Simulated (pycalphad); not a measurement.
**Mg-Al-Li at 502 °C**

Source of the numbers: pycalphad with the COST 507 light-alloy database (1999); pressure 1 atm. The data set is of 1999 and partly superseded. Amounts are mole fractions of atoms.

What is the equilibrium state of Mg-4.405Al-0.5953Li (wt.%)?

HCP_A3 1.000 (4.4 Al, 0.60 Li wt.%).

What is the equilibrium state of Mg-9.968Al-0.7737Li (wt.%)?

HCP_A3 0.855 (7.5 Al, 0.69 Li wt.%); LIQUID 0.145 (24.5 Al, 1.2 Li wt.%).

What is the equilibrium state of Mg-13.37Al-2.877Li (wt.%)?

HCP_A3 0.551 (6.2 Al, 2.1 Li wt.%); LIQUID 0.449 (22.4 Al, 3.8 Li wt.%).

What is the equilibrium state of Mg-10.29Al-2.092Li (wt.%)?

HCP_A3 0.769 (6.6 Al, 1.8 Li wt.%); LIQUID 0.231 (23.0 Al, 3.2 Li wt.%).

HCP_A3 is hcp.
